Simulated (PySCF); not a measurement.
Ligand exchange on a metal centre used in film growth or etching (Zr OH-NH2). All species are isolated molecules in the gas phase. One relaxed conformer stands for each flexible species; it need not be the lowest.

Method: PySCF 2.14.0 with TPSSh-D3(BJ)/def2-TZVP // PBE-D3(BJ)/def2-SVP. 

```csv
species,coordination number,LUMO (eV)
0 of 4 OH replaced by NH2 ([Zr(OH)4]),4,(withheld)
1 of 4 OH replaced by NH2 ([Zr(OH)3(NH2)]),4,-0.28
2 of 4 OH replaced by NH2 ([Zr(OH)2(NH2)2]),4,-0.30
3 of 4 OH replaced by NH2 ([Zr(OH)(NH2)3]),4,(withheld)
4 of 4 OH replaced by NH2 ([Zr(NH2)4]),4,-0.35
```

### Question
Fill in the missing entries.

### Answer

- 0 of 4 OH replaced by NH2 ([Zr(OH)4]), LUMO (eV): -0.20
- 3 of 4 OH replaced by NH2 ([Zr(OH)(NH2)3]), LUMO (eV): -0.24
